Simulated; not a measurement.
The structure below was handed to an optimiser as a first guess. TiCl2(CH3)2, start shape: trigonal monopyramidal, C at the apex.

```xyz
11

Ti    -0.7065     0.0000    -0.9398
C     -0.7065     0.0000     1.3717
H     -1.7340     0.0000     1.7355
H     -0.1927    -0.8898     1.7355
H     -0.1927     0.8898     1.7355
C      1.6050     0.0000    -0.9398
H      1.9688     0.0000     0.0877
H      1.9688    -0.8898    -1.4535
H      1.9688     0.8898    -1.4535
Cl    -1.9895     2.2223    -0.9398
Cl    -1.9895    -2.2223    -0.9398
```
Charge 0, spin multiplicity 1.

Method: PBE0/def2-TZVP, restricted.

After 9 energy evaluations the energy has fallen by 59.5 kcal/mol and the intended bonds are there, in a shape that is tetrahedral. The end point (Cs): first-order saddle, 97i cm⁻¹. The lowest imaginary mode moves mainly H7, H8, H9. The symmetry of the start probably held the run here.
Pushed off the saddle, the structure relaxes by a further 0.59 kcal/mol and now the bonds are those of the previous point, in a shape that is tetrahedral (now against before: another conformation, C–Ti–C–H torsions 60/180° against 0/60/119/180°). The end point (C2v): minimum.

Final geometry:
```xyz
11

Ti    -0.6280    -0.0745    -0.5302
C     -0.7170     0.1179     1.4956
H     -1.7650     0.1083     1.8114
H     -0.1864    -0.7181     1.9620
H     -0.2549     1.0656     1.7893
C      1.3651    -0.0386    -0.9487
H      1.8568    -0.8727    -0.4383
H      1.5068    -0.1361    -2.0296
H      1.7890     0.9112    -0.6081
Cl    -1.5557     1.6976    -1.4331
Cl    -1.4106    -2.0523    -1.0707
```

Bonds are judged by distance (1.2 times the sum of covalent radii, 1.32 for bridging hydrogen, 1.5 where pieces are held stiffly; atoms across a flat four-ring of two O, N, S or halogen bridges, and doubly bridged s-block atoms, are not joined).

The first relaxation and Hessian took about 7 core-minutes (a rough figure).
